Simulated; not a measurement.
Input for the program: U-CCSD(T)/cc-pV(T+d)Z on H4Si2 (SMILES [SiH2]=[SiH2]), 2S+1 = 1, a spin state set in the input, which need not be the lowest. Files ending in .json are basis or fitting sets from the Basis Set Exchange.

Input for the program:
```yaml
crystal:
  periodic: [false, false, false]
  atoms:
    - {symbol: Si, position_ang: [-1.06324955, -0.03368643, 0.18321606]}
    - {symbol: Si, position_ang: [1.06324955, 0.03368643, -0.18321606]}
    - {symbol: H, position_ang: [-1.87855913, 1.17243647, -0.07377181]}
    - {symbol: H, position_ang: [-1.80226870, -1.28606454, -0.08306329]}
    - {symbol: H, position_ang: [1.87855913, -1.17243647, 0.07377181]}
    - {symbol: H, position_ang: [1.80226870, 1.28606454, 0.08306329]}
basis:
  gaussian:
    orbitals: cc-pV_T+d_Z.json
correlation: {method: ccsd_t, electrons: outside_noble_gas}
scf: {omitted_lower_state_checks: [cluster_reference]}
magnetization: {spin_polarized: true, initial_magnetization: 0}
```

It printed:

```
WARN dft: RAYON_NUM_THREADS=1 ignored (pool sized by the plan → 1); use --threads N
Functional definition: HF
these checks for a lower state are left out or cut short: cluster_reference
integrals: 0.41 GiB planned
778 factors; integrals over basis functions are off by at most 1.1e-3 eV
mean field: 0.37 GiB planned
mean field evaluation 1: about -15785.5322 eV, gradient 8.5e0 eV
mean field evaluation 2: about -15785.5317 eV, gradient 8.5e0 eV
mean field evaluation 4: about -15786.5000 eV, gradient 4.5e-1 eV
mean field evaluation 8: about -15786.5024 eV, gradient 6.7e-4 eV
mean field evaluation 16: about -15786.7035 eV, gradient 1.1e-1 eV
mean field evaluation 32: about -15786.7040 eV, gradient 1.6e-5 eV
mean field -15786.70399903 eV, -580.1506713520 hartree, gradient 1.8e-6 eV, S^2 0.535402; 4 other end points of the search recorded, 0 dependent functions left out
10 core orbitals not correlated
reference -15786.70399903 eV, -580.1506713520 hartree; 6, 6 occupied and 118, 118 virtual orbitals, 778 factors
second order -6.16275364 eV of doubles, -0.00000000 eV of singles
coupled cluster: 0.90 GiB planned
cycle   1  -6.99577547 eV  change   -8.3e-1 eV  update   9.2e-2
cycle   2  -7.38375638 eV  change   -3.9e-1 eV  update   4.9e-2
cycle   3  -7.45103278 eV  change   -6.7e-2 eV  update   3.6e-2
cycle   4  -7.53387330 eV  change   -8.3e-2 eV  update   2.9e-2
cycle   5  -7.57529157 eV  change   -4.1e-2 eV  update   1.4e-2
cycle   6  -7.58792498 eV  change   -1.3e-2 eV  update   4.1e-3
cycle   7  -7.59032490 eV  change   -2.4e-3 eV  update   1.3e-3
cycle   8  -7.59093436 eV  change   -6.1e-4 eV  update   4.8e-4
cycle   9  -7.59057242 eV  change    3.6e-4 eV  update   1.8e-4
cycle  10  -7.59056951 eV  change    2.9e-6 eV  update   6.6e-5
cycle  11  -7.59061075 eV  change   -4.1e-5 eV  update   2.4e-5
cycle  12  -7.59060189 eV  change    8.9e-6 eV  update   7.8e-6
coupled cluster: 0.91 GiB planned
perturbative correction -0.35579713 eV, -0.0130753032 hartree
Total energy: -15794.65039804 eV, -580.4426961296 hartree
Checks for a lower state left out: cluster_reference
```

Self-consistency was reached. Its determinant has ⟨S²⟩ = 0.54, a mixture of spin states.

Cost: roughly 21 core-seconds.
